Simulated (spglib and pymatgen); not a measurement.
Space group I4/mcm (No. 140); a = 7.568 Å, b = 7.568 Å, c = 13.355 Å, α = 90.00°, β = 90.00°, γ = 90.00°

```json
[
 {"atom": "Er", "site": "4c", "symmetry": "4/m..", "x": "0.0000", "y": "0.0000", "z": "0.0000"},
 {"atom": "Er", "site": "16l", "symmetry": "..m", "x": "0.1555", "y": "0.3445", "z": "0.1332"},
 {"atom": "Ni", "site": "8h", "symmetry": "m.2m", "x": "0.3680", "y": "0.1320", "z": "0.0000"},
 {"atom": "Bi", "site": "4a", "symmetry": "422", "x": "0.0000", "y": "0.0000", "z": "0.2500"}
]
```

Q: What layers does a cut along (110) meet, and what is the surface unit cell?

A: Surface mesh 8.557 Å × 8.557 Å, angle 102.6°, area 71.46 Å². The stacking repeats (up to a lateral shift) every 5.351 Å. Layers (atoms within 0.1 Å grouped), per mesh:

| layer | height (Å) | atoms | gap to next (Å) |
|---|---|---|---|
| 1 | 0.00 | Ni | 0.25 |
| 2 | 0.25 | Er2 | 1.01 |
| 3 | 1.26 | Bi2 Er2 | 1.01 |
| 4 | 2.27 | Er2 | 0.25 |
| 5 | 2.53 | Ni | 1.41 |
| 6 | 3.94 | Er4 Ni2 | 1.41 |

Structure: Materials Project mp-1213249, relaxed with DFT. By spglib and pymatgen, symprec 0.01 Å.
